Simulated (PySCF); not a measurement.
Gas-phase reaction: 2 Al(CH3)3 + 2 C3H8 = Al2H6 + 4 C3H7 (i-propyl)

Energies from PySCF, thermal terms from the rigid-rotor harmonic-oscillator model, ideal gas at 1 bar. † marks an energy on the PBE0/def2-TZVP geometry and frequencies; other levels use their own. MP2 freezes the core. 6-31G* has spherical d functions here. Open shells (unrestricted): C3H7 (i-propyl) (multiplicity 2); the rest are closed-shell singlets. B3LYP is the form with VWN-RPA correlation. Methyl groups turn as free rotors in Al(CH3)3. Al2H6: computed as isolated molecules; such fragments, hydroxides, amides, oligomers or adducts are transient or little studied in the gas. MP2 isn't extrapolated to the basis-set limit; its ΔH°(298 K) is 775.0 kJ in def2-SVP and 844.4 kJ in def2-TZVPP. The harmonic model lacks anharmonicity and excited electronic states, which grow with temperature; levels with a mode under 35 cm⁻¹ are left out. Internal rotation in C3H8, C3H7 (i-propyl) is treated as a harmonic vibration of one conformer, which makes the entropy rough.

ΔH° and ΔS° at 298 K: B3LYP/6-31G* 716 kJ, 215 J/K; HF/6-31G* 519 kJ, 204 J/K; MP2/def2-TZVPP† 844 kJ, 218 J/K.

With the heat capacities included, give log10 K (1 bar) at 500, 600, 800, 1200, 2000 K from B3LYP/6-31G*, HF/6-31G*, MP2/def2-TZVPP†.


```json
[
 {"T (K)": "500", "B3LYP/6-31G*": "-63.4", "HF/6-31G*": "-43.5", "MP2/def2-TZVPP†": "-76.7"},
 {"T (K)": "600", "B3LYP/6-31G*": "-50.9", "HF/6-31G*": "-34.4", "MP2/def2-TZVPP†": "-61.9"},
 {"T (K)": "800", "B3LYP/6-31G*": "-35.1", "HF/6-31G*": "-22.9", "MP2/def2-TZVPP†": "-43.4"},
 {"T (K)": "1200", "B3LYP/6-31G*": "-19.1", "HF/6-31G*": "-11.2", "MP2/def2-TZVPP†": "-24.7"},
 {"T (K)": "2000", "B3LYP/6-31G*": "-6.1", "HF/6-31G*": "-1.6", "MP2/def2-TZVPP†": "-9.4"}
]
```
